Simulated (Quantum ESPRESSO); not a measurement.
**Electric field gradients in Li3PO4**

```
CELL_PARAMETERS angstrom
     10.41630     0.00000     0.00000
      0.00000     6.07080     0.00000
      0.00000     0.00000     4.89264
ATOMIC_POSITIONS crystal
  Li 0.83569 0.49846 0.69535
  Li 0.16431 0.50154 0.30465
  Li 0.66431 0.50154 0.19535
  Li 0.33569 0.49846 0.80465
  Li 0.33569 0.00154 0.80465
  Li 0.66431 0.99846 0.19535
  Li 0.16431 0.99846 0.30465
  Li 0.83569 0.00154 0.69535
  Li 0.57625 0.25000 0.79722
  Li 0.42375 0.75000 0.20278
  Li 0.92375 0.75000 0.29722
  Li 0.07625 0.25000 0.70278
  P  0.58815 0.75000 0.69067
  P  0.41185 0.25000 0.30933
  P  0.91185 0.25000 0.19067
  P  0.08815 0.75000 0.80933
  O  0.41082 0.25000 0.62473
  O  0.58918 0.75000 0.37527
  O  0.08918 0.75000 0.12473
  O  0.91082 0.25000 0.87527
  O  0.65858 0.95731 0.79435
  O  0.34142 0.04269 0.20565
  O  0.84142 0.04269 0.29435
  O  0.15858 0.95731 0.70565
  O  0.15858 0.54269 0.70565
  O  0.84142 0.45731 0.29435
  O  0.34142 0.45731 0.20565
  O  0.65858 0.54269 0.79435
  O  0.44883 0.75000 0.79484
  O  0.55117 0.25000 0.20516
  O  0.05117 0.25000 0.29484
  O  0.94883 0.75000 0.70516
```
The cell comes from the Materials Project (a computed structure). It is Li3PO4 in Pnma; whether this form has been observed was not checked. Stability against distortions was not tested. Forces on the atoms reach 0.71 eV/Å at this level.

Convention: |Vzz| is the largest principal value, η_Q = (Vxx − Vyy)/Vzz, |C_Q| = |eQVzz/h|. Cores are frozen. Against all-electron runs on small test molecules, this scheme's |Vzz| missed by −2 to +6 % on O.

Quadrupole moments taken as inputs (sizes, barn, from the tables of PySCF and pymatgen): ⁷Li 0.0401, ¹⁷O 0.0256.

### Question
What do the calculations give at each independent site (field gradients by a PBE PAW density (pw.x of a modified build of Quantum ESPRESSO, JTH datasets) with the all-electron reconstruction of Petrilli and co-workers, 22.5 Ha, k-mesh 3×4×5 through Γ)?

### Answer
```tsv
site	site symmetry	Vzz (a.u.)	η_Q	∣C_Q∣ (MHz)
Li1 (atoms 1, 2, 3, 4, 5, 6, …)	1	under 0.02	–	under 0.19 (⁷Li)
Li2 (atoms 9, 10, 11, 12)	m	under 0.02	–	under 0.19 (⁷Li)
P (atoms 13, 14, 15, 16)	m	under 0.02	–	–
O1 (atoms 17, 18, 19, 20)	m	0.862	0.06	5.18 (¹⁷O)
O2 (atoms 21, 22, 23, 24, 25, 26, …)	1	0.865	0.02	5.20 (¹⁷O)
O3 (atoms 29, 30, 31, 32)	m	0.879	0.09	5.29 (¹⁷O)
```
